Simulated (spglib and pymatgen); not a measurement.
# Y₂CdSe₄: one structure

Space group Fd-3m, origin choice 1 (No. 227); a = b = c = 11.737 Å, α = β = γ = 90.00°

```
atom  site  symmetry       x       y       z
----  ----  --------  ------  ------  ------
Y      16c      .-3m  0.1250  0.1250  0.1250
Cd      8b      -43m  0.5000  0.5000  0.5000
Se     32e       .3m  0.3685  0.3685  0.3685
```

### Question
List the spots of the zero-order Laue zone for the beam along [011].

### Answer
one of each Friedel pair, out to 0.48 1/Å (kinematic intensities, thin crystal, no double diffraction; above 0.5 % of the strongest):

| hkl | g (1/Å) | d (Å) | I (%) |
|---|---|---|---|
| 1 1 -1 | 0.148 | 6.776 | 4.7 |
| 1 -1 1 | 0.148 | 6.776 | 4.7 |
| 0 2 -2 | 0.241 | 4.150 | 7.4 |
| 3 1 -1 | 0.283 | 3.539 | 17 |
| 3 -1 1 | 0.283 | 3.539 | 17 |
| 2 2 -2 | 0.295 | 3.388 | 7.4 |
| 2 -2 2 | 0.295 | 3.388 | 7.4 |
| 400 | 0.341 | 2.934 | 81 |
| 4 2 -2 | 0.417 | 2.396 | 3.7 |
| 4 -2 2 | 0.417 | 2.396 | 3.7 |
| 5 1 -1 | 0.443 | 2.259 | 15 |
| 5 -1 1 | 0.443 | 2.259 | 15 |
| 3 3 -3 | 0.443 | 2.259 | 3.8 |
| 3 -3 3 | 0.443 | 2.259 | 3.8 |
| 0 4 -4 | 0.482 | 2.075 | 100 |

Coordinates from mp-1104125 of the Materials Project (computed, not measured). By spglib and pymatgen, symprec 0.01 Å.
